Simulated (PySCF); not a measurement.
(Z)-1-bromo-1,2-difluoroprop-1-ene (C3H3BrF2), SMILES C/C(F)=C(\F)Br. Atoms are numbered in the order given.

```xyz
9

C     -0.1780    -2.8013     0.0000
C      0.2873    -1.3886     0.0000
F      1.6183    -1.2302     0.0000
C     -0.4957    -0.3025     0.0000
F     -1.8246    -0.4130     0.0000
Br     0.1439     1.4642     0.0000
H      0.2056    -3.3282    -0.8896
H      0.2056    -3.3282     0.8896
H     -1.2739    -2.8496     0.0000
```

Geometry optimised at B3LYP-D3(BJ)/def2-SVP.

Level of theory: PBE/pcSseg-1 (PySCF).

GIAO shieldings, no solvent; atoms alike by connectivity are averaged. δ = σ(ref) − σ: ¹³C against TMS (σ = 182.0 ppm); ¹⁹F against CFCl3 (σ = 133.6 ppm); ¹H against TMS (σ = 31.49 ppm), references at their B3LYP-D3(BJ)/def2-TZVP geometries, non-relativistic (without spin–orbit terms, shifts of atoms bonded to Cl or Br come out too high).

| nucleus | atoms | count | δ (ppm) |
|---|---|---|---|
| ¹³C | C2 | 1 | 157.3 |
| ¹³C | C4 | 1 | 152.5 |
| ¹³C | C1 | 1 | 18.1 |
| ¹⁹F | F5 | 1 | -142.9 |
| ¹⁹F | F3 | 1 | -153.8 |
| ¹H | H7, H8, H9 | 3 | 2.43 |
